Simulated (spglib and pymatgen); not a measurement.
This cell was written in a non-standard basis with a shifted origin.

```xyz
32
Lattice="-7.3375 1.4907 -1.6256 -8.3145 9.6207 10.2394 9.4279 1.4108 -5.1493" Properties=species:S:1:pos:R:3 pbc="T T T"
Ag     0.4622     7.4416     0.4262
Ag    -6.3512     8.6100     5.2867
Ag    -3.7349     2.6533    -2.9930
Ag    -5.9086     4.3798    -0.7311
Ag    -4.2852     6.3368     2.7857
Ag     0.9226     2.9882    -5.6526
Ag    -1.5920    10.1457     3.1283
Ag    -1.0922     5.9038    -2.8768
Er    -3.2015     8.0105    -0.5026
Er     4.6194     2.4021    -4.8346
Er    -0.1000     1.7499    -2.1867
Er    -9.9760     9.7132     4.6830
Er    -7.9312     7.2529     2.0951
Er    -2.1867     4.1805     0.3607
Er     2.5649     4.7941    -2.2660
Er    -5.3065    10.3436     2.0381
S     -8.3805     4.7368     1.0324
S     -2.1252     6.6230     1.6075
S     -3.7682     9.5415     4.1777
S    -12.4986     9.1804     5.6388
S     -7.5713     9.6403     3.3929
S     -1.3182     2.6134    -4.4984
S     -4.6944     3.5501     1.2644
S     -2.5172     1.7928    -0.9255
S     -6.3286     1.7482    -1.8189
S      0.2651     4.1719    -0.8949
S     -5.6587     7.9601     0.7270
S     -3.2635     5.5625    -1.7344
S      2.3419     2.2487    -3.2974
S     -8.8868     8.8846     7.0236
S    -10.1384     7.1667     3.7054
S     -6.4468     5.8782     3.9171
```

Q: Find the space group, the conventional cell and the occupied Wyckoff positions.

A: Monoclinic, point group 2, Pearson symbol mP32; the primitive cell holds 32 atoms. Sites, in one of the equivalent choices of origin:

Space group P2₁ (No. 4); a = 7.661 Å, b = 7.662 Å, c = 12.200 Å, α = γ = 90.00°, β = 90.09°

```tsv
atom	site	symmetry	x	y	z
Er	2a	1	0.2529	0.5018	0.0016
Er	2a	1	0.0006	0.7538	0.2454
Er	2a	1	0.4978	0.2482	0.2537
Er	2a	1	0.2470	0.0018	0.5032
Ag	2a	1	0.5026	0.7504	0.2197
Ag	2a	1	0.0026	0.7543	0.7042
Ag	2a	1	0.2481	0.0037	0.0186
Ag	2a	1	0.7447	0.0014	0.4846
S	2a	1	0.0175	0.2701	0.5312
S	2a	1	0.5131	0.2400	0.4793
S	2a	1	0.2712	0.5235	0.2278
S	2a	1	0.2713	0.4815	0.7776
S	2a	1	0.7688	0.4819	0.2704
S	2a	1	0.2255	0.0262	0.2802
S	2a	1	0.0210	0.7736	0.0213
S	2a	1	0.4784	0.2309	0.0303
```

Structure: Materials Project mp-1197880, relaxed with DFT. By spglib and pymatgen, symprec 0.01 Å.
